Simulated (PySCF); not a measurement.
Gas-phase reaction: 2 AlF3 + 2 AlCl2 ⇌ 4 AlClF + F2

Method: PySCF energies (xtb for GFN2) plus ideal-gas RRHO corrections (1 bar). Table values come from the NASA 1993 polynomials. After a fit of one offset per element over all species, the range-separated, M06-2X, PBE0/def2-QZVP and CCSD(T)/def2-TZVPP enthalpies, where run, lie to one side of the table for AlCl2 (+44 kJ/mol), AlClF (+54 kJ/mol): a fault of the table's entry, another state or a shared error of the levels is possible; this was not checked at source. † marks an energy on the PBE0/def2-TZVP geometry and frequencies; other levels use their own. MP2 freezes the core. 6-31G* has spherical d functions here. Open shells (unrestricted): AlCl2 (multiplicity 2), AlClF (multiplicity 2); the rest are closed-shell singlets. GFN2 has no spin-polarisation term. For this reaction the table lies outside the span of B3LYP, CCSD(T), M06-2X, MP2, PBE0, r2SCAN, ωB97M-V, ωB97X-V in their largest bases here; which side is off was not settled. MP2 isn't extrapolated to the basis-set limit; its ΔH°(298 K) is 1154.2 kJ in def2-SVP and 1173.7 kJ in def2-TZVPP. The harmonic model lacks anharmonicity and excited electronic states, which grow with temperature; levels with a mode under 35 cm⁻¹ are left out. The table's entry may be an old estimate for AlF3, AlCl2, AlClF (not checked at source).

```
level               ΔH°(298 K), kJ  minus table  ΔG°(600 K), kJ
------------------  --------------  -----------  --------------
table                       1021.1            -           900.3
BLYP/def2-TZVP†             1057.5         36.4           937.3
GFN2-xTB                     979.4        -41.7           857.6
HF/6-31G*                   1095.0         73.9           974.0
MP2/def2-SVP†               1154.2        133.1          1034.0
PBE0/def2-TZVP              1091.8         70.7           971.7
r2SCAN/def2-TZVP†           1102.0         80.9           981.9
ωB97M-V/def2-TZVP†          1139.8        118.7          1019.6
```
